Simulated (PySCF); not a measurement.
Gas-phase reaction: 2 CH2CHF + 2 C4H10 (n-butane) + C2Cl4 → 2 CHCl2F + 6 C2H4

Energies from PySCF, thermal terms from the rigid-rotor harmonic-oscillator model, ideal gas at 1 bar. S°(298 K) at PBE0/def2-TZVP differs from the NASA 1993 table for C4H10 (n-butane) (-9 J/mol/K); whether the harmonic model or the table's entry is off was not settled. † marks an energy on the PBE0/def2-TZVP geometry and frequencies; other levels use their own. 6-31G* has spherical d functions here. All species are closed-shell singlets. B3LYP is the form with VWN-RPA correlation. The harmonic model lacks anharmonicity and excited electronic states, which grow with temperature; levels with a mode under 35 cm⁻¹ are left out. Internal rotation in C4H10 (n-butane) is treated as a harmonic vibration of one conformer, which makes the entropy rough. Soft modes under 120 cm⁻¹ make the harmonic entropy rough for C2Cl4.

ΔH° and ΔS° at 298 K: B3LYP/6-31G* 319 kJ, 456 J/K; B3LYP/def2-TZVP† 247 kJ, 454 J/K; BLYP/def2-TZVP† 202 kJ, 454 J/K.

### Question
With the heat capacities included, give log10 K (1 bar) at 600, 1000, 1200, 1800, 2000 K from B3LYP/6-31G*, B3LYP/def2-TZVP†, BLYP/def2-TZVP†.

### Answer
```csv
T (K),B3LYP/6-31G*,B3LYP/def2-TZVP†,BLYP/def2-TZVP†
600,-4.0,2.2,6.1
1000,6.8,10.4,12.8
1200,9.4,12.4,14.4
1800,13.5,15.4,16.7
2000,14.3,16.0,17.2
```
